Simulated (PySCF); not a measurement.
SMILES N#C/C=C\O, CAM-B3LYP/def2-SVP optimised geometry.

```
8

N      1.67     1.61     0.00
C      1.17     0.57     0.00
C      0.46    -0.67     0.00
C     -0.89    -0.67     0.00
O     -1.67     0.40     0.00
H      1.02    -1.61     0.00
H     -1.45    -1.60     0.00
H     -1.14     1.21     0.00
```

Density from CAM-B3LYP/def2-TZVP in PySCF at that geometry.

Minimum of the electron density along straight lines between bonded atoms, close to the bond critical point (lines longer than 1.1 times the sum of covalent radii, or with two minima, are not listed):

```tsv
bond	length / Å	ρ at the minimum / e bohr⁻³	∇²ρ there / e bohr⁻⁵	position (fraction from the first atom)
N1–C2	1.157	0.494	(withheld)	0.65
C2–C3	1.426	0.285	(withheld)	0.55
C3–C4	1.347	0.346	-1.05	0.48
C4–O5	1.327	0.318	-0.56	0.34
C3–H6	1.089	0.280	-0.99	0.65
C4–H7	1.093	0.289	-1.07	0.66
O5–H8	0.972	0.349	(withheld)	0.81
```

**Question.** Some entries are withheld; supply them.

**Answer.** 
- N1–C2, ∇²ρ there / e bohr⁻⁵: -0.33
- C2–C3, ∇²ρ there / e bohr⁻⁵: -0.82
- O5–H8, ∇²ρ there / e bohr⁻⁵: -2.41
